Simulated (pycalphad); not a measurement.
Effect of Cu content in Al-Cu

CALPHAD calculation (pycalphad, COST 507 light-alloy database (1999)), 1 atm. The database dates from 1999; later assessments differ in places, in temperatures and in the compounds included. Amounts are mole fractions of atoms.

```json
[
 {"alloy": "Al-0.07Cu (at.%)", "liquidus (K)": "933", "first solid": "FCC_A1", "solidus (K)": "929", "phases at 550 K": "FCC_A1 1.00"},
 {"alloy": "Al-0.14Cu (at.%)", "liquidus (K)": "933", "first solid": "FCC_A1", "solidus (K)": "925", "phases at 550 K": "FCC_A1 1.00"},
 {"alloy": "Al-0.29Cu (at.%)", "liquidus (K)": "932", "first solid": "FCC_A1", "solidus (K)": "916", "phases at 550 K": "FCC_A1 1.00, ALCU_THETA under 0.01"},
 {"alloy": "Al-0.58Cu (at.%)", "liquidus (K)": "930", "first solid": "FCC_A1", "solidus (K)": "899", "phases at 550 K": "FCC_A1 0.99, ALCU_THETA 0.01"},
 {"alloy": "Al-1.16Cu (at.%)", "liquidus (K)": "[?]", "first solid": "FCC_A1", "solidus (K)": "[?]", "phases at 550 K": "[?]"}
]
```

Q: Complete the blanks.

A: 
- Al-1.16Cu (at.%), liquidus (K): 926
- Al-1.16Cu (at.%), solidus (K): 869
- Al-1.16Cu (at.%), phases at 550 K: FCC_A1 0.97, ALCU_THETA 0.03

Database names, with the compositions (at.%) that they take in these runs: ALCU_THETA: Al 67 Cu 32. FCC_A1 is fcc.
